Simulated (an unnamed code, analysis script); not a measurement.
Records of electronic-structure calculations.

### Free-standing square Ti monolayer, spacing 2.904 Å: energy against the total moment

The cell holds 1 atom: 1 Ti. Its edges and angles: a = 2.904 Å, b = 2.904 Å, c = 14.000 Å, α = 90.0°, β = 90.0°, γ = 90.0°. An idealised lattice of chosen spacing, in vacuum. Vacuum lies along c.

```xyz
1
Lattice="2.9040 0.0000 0.0000 0.0000 2.9040 0.0000 0.0000 0.0000 14.0000" Properties=species:S:1:pos:R:3
Ti    0.0000    0.0000    7.0000
```

- method: LDA, PAW set soft_1 (files made for PBE); collinear runs at fixed total moment and in a field on the spins (and 4 further levels or steps)
- program: the unnamed code and analysis script 1
- settings of one run: cutoff 420 eV, 19×19×1 k-mesh, Fermi-Dirac occupations, smearing width 0.1 eV
- notes: I·N/2 = 1.3 is over 1, so the state without spin is unstable to a uniform moment. The cell was taken as built, with atoms unrelaxed. In doubt: the program’s search for lower states was switched off, so a lower magnetic state than those reached may exist.
- state of the free run: ferromagnetic
- net moment of the free run: 2.02 μB
- energy of the free run from the state without spin: -72.6 meV a cell
- lowest of the fixed moments tried: M = 1.944 μB, -72.0 meV
- dM/dB between 0 and 100 T: 0.272 μB a cell per 1000 T

At this level the system is magnetic: the free run keeps 1.42 μB on the largest site. No other order was typed. Among the fixed moments, E(M) falls 72.0 meV below the state without spin and is lowest near 1.944 μB on this grid.

Wall times in the study that this comes from, which may hold more runs than are used here (unnamed code, Ti, 1 atom, cutoff 420 eV), on shared hosts:

| run | level | k-mesh | hardware | runs | wall time |
| --- | --- | --- | --- | --- | --- |
| SCF | LDA, spin-polarised | 10×10×1 | 2 threads of Arm Neoverse V2 | 1 | 2.6 s |
| SCF, from a saved state | LDA, spin-polarised | 19×19×1 | 2 threads of Arm Neoverse V2 | 1 | 2.5 s |
| SCF | LDA | 19×19×1 | 1 thread of Arm Neoverse V2 | 2 | 2.6 to 2.8 s each |
| SCF | LDA, spin-polarised | 19×19×1 | 1 thread of Arm Neoverse V2 | 14 | 6.5 to 9.3 s each |

Each time is that of one step. Some steps read the files of earlier runs, which need not all be listed here.

[Logs and program files are shortened in this print: banners, set-up blocks, solver, clock and traceback lines can be left out without a mark of their own.]

[Logs are printed without paths, hosts, clocks, repeated set-up lines and the standing remarks that a program may print on its own settings, such as how far it seeks lower states.]

[Hosts, paths, dates, database ids (printed as entryN), source tags and the programs' standing remarks are cut or masked in the printed files.]
